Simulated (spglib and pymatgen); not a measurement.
**Hf4GeSb7 structure problem**

Consider the following.

```yaml
crystal:
  lattice:
    - [7.30166, 0.00000, 0.00000]
    - [0.00000, 3.96976, 0.00000]
    - [-0.07270, 0.00000, 9.54210]
  atoms:
    - { symbol: Hf, position: [0.75689, 0.00000, 0.34091] }
    - { symbol: Hf, position: [0.26434, 0.00000, 0.16907] }
    - { symbol: Hf, position: [0.24084, 0.50000, 0.65689] }
    - { symbol: Hf, position: [0.74154, 0.50000, 0.83508] }
    - { symbol: Ge, position: [0.36770, 0.00000, 0.45474] }
    - { symbol: Sb, position: [0.43343, 0.00000, 0.84848] }
    - { symbol: Sb, position: [0.92901, 0.00000, 0.64474] }
    - { symbol: Sb, position: [0.56929, 0.50000, 0.15170] }
    - { symbol: Sb, position: [0.07905, 0.50000, 0.35822] }
    - { symbol: Sb, position: [0.86997, 0.00000, 0.04665] }
    - { symbol: Sb, position: [0.61211, 0.50000, 0.53891] }
    - { symbol: Sb, position: [0.13583, 0.50000, 0.95460] }
```

Q: Find the space group, the conventional cell and the occupied Wyckoff positions.

A: Monoclinic, point group m, Pearson symbol mP12; the primitive cell holds 12 atoms. Sites, in one of the equivalent choices of origin:

Space group Pm (No. 6); a = 7.302 Å, b = 3.970 Å, c = 9.542 Å, α = 90.00°, β = 90.44°, γ = 90.00°

```csv
atom,site,symmetry,x,y,z
Hf,1a,m,0.7569,0.0000,0.3409
Hf,1a,m,0.2643,0.0000,0.1691
Hf,1b,m,0.2408,0.5000,0.6569
Hf,1b,m,0.7415,0.5000,0.8351
Ge,1a,m,0.3677,0.0000,0.4547
Sb,1a,m,0.4334,0.0000,0.8485
Sb,1a,m,0.9290,0.0000,0.6447
Sb,1b,m,0.5693,0.5000,0.1517
Sb,1b,m,0.0790,0.5000,0.3582
Sb,1a,m,0.8700,0.0000,0.0466
Sb,1b,m,0.6121,0.5000,0.5389
Sb,1b,m,0.1358,0.5000,0.9546
```

The structure is the DFT-relaxed one (GGA, GGA+U or r2SCAN) of Materials Project entry mp-1224386. By spglib and pymatgen, symprec 0.01 Å.
